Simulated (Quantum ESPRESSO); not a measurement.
# Electric field gradients in Ca₃SbP

```
Ca3PSb
1.0
    5.38244     0.00000     0.00000
    0.00000     5.38244     0.00000
    0.00000     0.00000     5.38244
Ca Sb P
3 1 1
Cartesian
  0.00000   2.69122   2.69122
  2.69122   0.00000   2.69122
  2.69122   2.69122   0.00000
  0.00000   0.00000   0.00000
  2.69122   2.69122   2.69122
```
The cell comes from the Materials Project (a computed structure). It is Ca3SbP in Pm-3m; whether this form has been observed was not checked. Stability against distortions was not tested.

Computed: field gradients by a PBE PAW density (pw.x of a modified build of Quantum ESPRESSO, JTH datasets) with the all-electron reconstruction of Petrilli and co-workers, 20 Ha, k-mesh 4×4×4 through Γ.

```csv
site,site symmetry,Vzz (a.u.),η_Q,∣C_Q∣ (MHz)
"Ca (atoms 1, 2, 3)",4/mmm,-0.837,0.00,8.03 (⁴³Ca)
Sb (atom 4),m-3m,0,–,0 (¹²¹Sb)
P (atom 5),m-3m,0,–,–
```

Quadrupole moments taken as inputs (sizes, barn, from the tables of PySCF and pymatgen): ⁴³Ca 0.0408, ¹²¹Sb 0.543.

Principal values are ordered |Vxx| ≤ |Vyy| ≤ |Vzz|, η = (Vxx − Vyy)/Vzz, and C_Q = eQVzz/h is given by its size. Cores are frozen. Ca had no test against all-electron runs.
